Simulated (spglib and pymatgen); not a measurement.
Ta2Al: one structure

```cif
data_Al10Ta20
_chemical_formula_sum 'Ta20 Al10'
_space_group_name_H-M_alt 'P 1'
_space_group_IT_number 1
_cell_length_a 9.90460
_cell_length_b 9.90460
_cell_length_c 5.19545
_cell_angle_alpha 90.000
_cell_angle_beta 90.000
_cell_angle_gamma 90.000
loop_
_space_group_symop_operation_xyz
  'x, y, z'
loop_
_atom_site_label
_atom_site_type_symbol
_atom_site_fract_x
_atom_site_fract_y
_atom_site_fract_z
_atom_site_occupancy
Ta1 Ta 0.10202 0.89798 0.50000 1
Ta2 Ta 0.89798 0.10202 0.50000 1
Ta3 Ta 0.60202 0.60202 0.00000 1
Ta4 Ta 0.39798 0.39798 0.00000 1
Ta5 Ta 0.37077 0.96421 0.50000 1
Ta6 Ta 0.62923 0.03579 0.50000 1
Ta7 Ta 0.53579 0.87077 0.00000 1
Ta8 Ta 0.46421 0.12923 0.00000 1
Ta9 Ta 0.87077 0.53579 0.00000 1
Ta10 Ta 0.12923 0.46421 0.00000 1
Ta11 Ta 0.03579 0.62923 0.50000 1
Ta12 Ta 0.96421 0.37077 0.50000 1
Ta13 Ta 0.31855 0.68145 0.24823 1
Ta14 Ta 0.68145 0.31855 0.75177 1
Ta15 Ta 0.81855 0.81855 0.74823 1
Ta16 Ta 0.18145 0.18145 0.25177 1
Ta17 Ta 0.68145 0.31855 0.24823 1
Ta18 Ta 0.31855 0.68145 0.75177 1
Ta19 Ta 0.18145 0.18145 0.74823 1
Ta20 Ta 0.81855 0.81855 0.25177 1
Al1 Al 0.50000 0.50000 0.50000 1
Al2 Al 0.00000 0.00000 0.00000 1
Al3 Al 0.43361 0.23764 0.50000 1
Al4 Al 0.56639 0.76236 0.50000 1
Al5 Al 0.26236 0.93361 0.00000 1
Al6 Al 0.73764 0.06639 0.00000 1
Al7 Al 0.93361 0.26236 0.00000 1
Al8 Al 0.06639 0.73764 0.00000 1
Al9 Al 0.76236 0.56639 0.50000 1
Al10 Al 0.23764 0.43361 0.50000 1
```

Q: Find the space group, the conventional cell and the occupied Wyckoff positions.

A: Tetragonal, point group 4/mmm, Pearson symbol tP30; the primitive cell holds 30 atoms. Sites, in one of the equivalent choices of origin:

Space group P4₂/mnm (No. 136); a = 9.905 Å, b = 9.905 Å, c = 5.195 Å, α = 90.00°, β = 90.00°, γ = 90.00°

```json
[
 {"atom": "Ta", "site": "4f", "symmetry": "m.2m", "x": "0.3980", "y": "0.3980", "z": "0.0000"},
 {"atom": "Ta", "site": "8i", "symmetry": "m..", "x": "0.1292", "y": "0.4642", "z": "0.0000"},
 {"atom": "Ta", "site": "8j", "symmetry": "..m", "x": "0.8185", "y": "0.8185", "z": "0.2518"},
 {"atom": "Al", "site": "2a", "symmetry": "m.mm", "x": "0.0000", "y": "0.0000", "z": "0.0000"},
 {"atom": "Al", "site": "8i", "symmetry": "m..", "x": "0.0664", "y": "0.7376", "z": "0.0000"}
]
```

The structure is the DFT-relaxed one (GGA, GGA+U or r2SCAN) of Materials Project entry mp-1193531. By spglib and pymatgen, symprec 0.01 Å.
